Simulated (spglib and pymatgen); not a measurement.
An unreduced description of a crystal follows.

```
CELL_PARAMETERS angstrom
      0.00000    -5.16511   -15.26904
      0.00000     0.00000    22.90356
     -4.47312    -2.58256    15.26904
ATOMIC_POSITIONS crystal
  Ca 0.53884 0.88607 0.07942
  O  0.41120 0.24394 0.45582
  O  0.92297 0.71840 0.82939
  O  0.73530 0.16944 0.72592
  O  0.91524 0.99674 0.83066
  O  0.67294 0.82200 0.69529
  O  0.34237 0.60270 0.43292
  O  0.29007 0.49920 0.95179
  O  0.92557 0.08210 0.87779
  O  0.78760 0.27294 0.20706
  O  0.69587 0.77650 0.27589
  O  0.35374 0.30864 0.46616
  O  0.72394 0.46350 0.69269
  O  0.74047 0.09330 0.26452
  O  0.38180 0.99564 0.88296
  O  0.78887 0.55380 0.21352
  O  0.89234 0.30970 0.92239
  O  0.33720 0.67884 0.89432
  O  0.18534 0.46244 0.23646
  O  0.28880 0.21834 0.94532
  O  0.15470 0.05374 0.32946
  O  0.16244 0.77540 0.32819
  O  0.40474 0.95014 0.46356
  O  0.66647 0.52820 0.70302
  O  0.15210 0.69004 0.28106
  P  0.11557 0.21980 0.77642
  P  0.81257 0.70580 0.50269
  P  0.84184 0.15834 0.35316
  P  0.23584 0.61380 0.80569
  P  0.26510 0.06634 0.65616
  P  0.96210 0.55234 0.38242
  Zr 0.53884 0.24653 0.07942
  Zr 0.53884 0.03485 0.07942
  Zr 0.53884 0.73729 0.07942
  Zr 0.53884 0.52561 0.07942
```

Question: Reduce this cell to its standard setting and name the space group.

Answer: Trigonal, point group -3, Pearson symbol hR35; the primitive cell holds 35 atoms. Sites, in one of the equivalent choices of origin:

Space group R-3, hexagonal axes (No. 148); a = b = 8.9462 Å, c = 22.9036 Å, α = β = 90.00°, γ = 120.00°

```csv
atom,site,symmetry,x,y,z
Ca,3b,-3.,0.0000,0.0000,0.5000
Zr,6c,3.,0.0000,0.0000,0.3512
Zr,6c,3.,0.0000,0.0000,0.1395
P,18f,1,0.0098,0.2932,0.2472
O,18f,1,0.0055,0.1961,0.3038
O,18f,1,0.1702,0.1833,0.4167
O,18f,1,0.2114,0.1727,0.0904
O,18f,1,0.0404,0.2084,0.1939
```

Structure: Materials Project mp-556440, relaxed with DFT. Analysis: spglib and pymatgen, 0.01 Å.
